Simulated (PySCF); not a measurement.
Gas-phase reaction: SiH2 + Si → 2 SiH

Computed with PySCF and rigid-rotor harmonic-oscillator thermochemistry at 1 bar. The comparison is the NASA 1993 polynomial table, which mixes measured and estimated data. † marks an energy on the PBE0/def2-TZVP geometry and frequencies; other levels use their own. MP2 and CCSD(T) freeze the core. Open shells (unrestricted): Si (multiplicity 3, electronic degeneracy 9), SiH (multiplicity 2, electronic degeneracy 4); the rest are closed-shell singlets. Spin-orbit splitting is ignored; it lowers the true energy and changes the entropy of Si, SiH. For this reaction the table lies outside the span of B3LYP, CCSD(T), M06-2X, MP2, PBE0, r2SCAN, ωB97M-V, ωB97X-V in their largest bases here; which side is off was not settled. MP2 isn't extrapolated to the basis-set limit; its ΔH°(298 K) is 30.1 kJ in def2-SVP and 32.2 kJ in def2-TZVPP. CCSD(T) isn't extrapolated to the basis-set limit; its ΔH°(298 K) is 26.8 kJ in def2-SVP and 22.9 kJ in def2-TZVPP. The harmonic model lacks anharmonicity and excited electronic states, which grow with temperature; levels with a mode under 35 cm⁻¹ are left out. The table's entry may be an old estimate for SiH2, SiH (not checked at source). Warning, large T1 diagnostic: SiH (CCSD(T)/def2-TZVPP†).

```tsv
level	ΔH°(298 K), kJ	minus table	ΔG°(1800 K), kJ
table	58.0	-	29.6
BLYP/def2-TZVP†	9.5	-48.5	-26.7
CCSD(T)/def2-SVP†	26.8	-31.2	-9.5
CCSD(T)/def2-TZVPP†	22.9	-35.1	-13.4
MP2/def2-SVP†	30.1	-27.9	-6.1
PBE/def2-SVP	14.1	-43.9	-22.1
PBE0/def2-SVP†	15.4	-42.6	-20.9
r2SCAN/def2-TZVP†	14.2	-43.8	-22.0
LDA/def2-TZVP†	17.9	-40.1	-18.4
ωB97M-V/def2-TZVP†	21.3	-36.7	-15.0
ωB97X-V/def2-TZVP†	15.7	-42.3	-20.6
```
